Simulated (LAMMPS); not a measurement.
System: a free Marks decahedron of Cu, 383 atoms, heated at 1e+12 K/s.

Computed with classical MD, pair style eam/alloy, file Cu_zhou.eam.alloy (LAMMPS).

Task: Predict the melting temperature on heating, the largest step of potential energy beyond the harmonic rise, the first temperature step at which 5 % of the atoms have moved over 2 Å.

Result: melting temperature on heating: about 920 K (steps of 41 K); largest step of potential energy beyond the harmonic rise: 0.040 eV/atom; first temperature step at which 5 % of the atoms have moved over 2 Å: 896.3 K.
